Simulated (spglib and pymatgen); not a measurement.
**LiFeBr₄: one structure**

Space group P2₁/c (No. 14); a = 7.471 Å, b = 6.906 Å, c = 13.584 Å, α = 90.00°, β = 92.83°, γ = 90.00°

```json
[
 {"atom": "Li", "site": "4e", "symmetry": "1", "x": "0.8575", "y": "0.4871", "z": "0.1253"},
 {"atom": "Fe", "site": "4e", "symmetry": "1", "x": "0.2934", "y": "0.6757", "z": "0.1004"},
 {"atom": "Br", "site": "4e", "symmetry": "1", "x": "0.4340", "y": "0.1742", "z": "0.3094"},
 {"atom": "Br", "site": "4e", "symmetry": "1", "x": "0.0629", "y": "0.8188", "z": "0.1896"},
 {"atom": "Br", "site": "4e", "symmetry": "1", "x": "0.6902", "y": "0.1753", "z": "0.0530"},
 {"atom": "Br", "site": "4e", "symmetry": "1", "x": "0.1891", "y": "0.3580", "z": "0.0650"}
]
```

### Question
With the formal charges Li +1, Fe +3, Br -1, give the electrostatic site potentials and the Ewald energy per formula unit.

### Answer
Ewald energy -56.68 eV per LiFeBr4 (-5469 kJ/mol). Potentials: Li (4e) -8.25 V, Fe (4e) -21.71 V, Br (4e at 0.434, 0.174, 0.309) 9.74 V, Br (4e at 0.063, 0.819, 0.190) 9.55 V, Br (4e at 0.690, 0.175, 0.053) 9.91 V, Br (4e at 0.189, 0.358, 0.065) 10.80 V (zero of potential: the cell average). This is the point-charge term alone, without repulsion, polarisation or covalency.

Structure: Materials Project mp-1211043, relaxed with DFT. By spglib and pymatgen, symprec 0.01 Å.
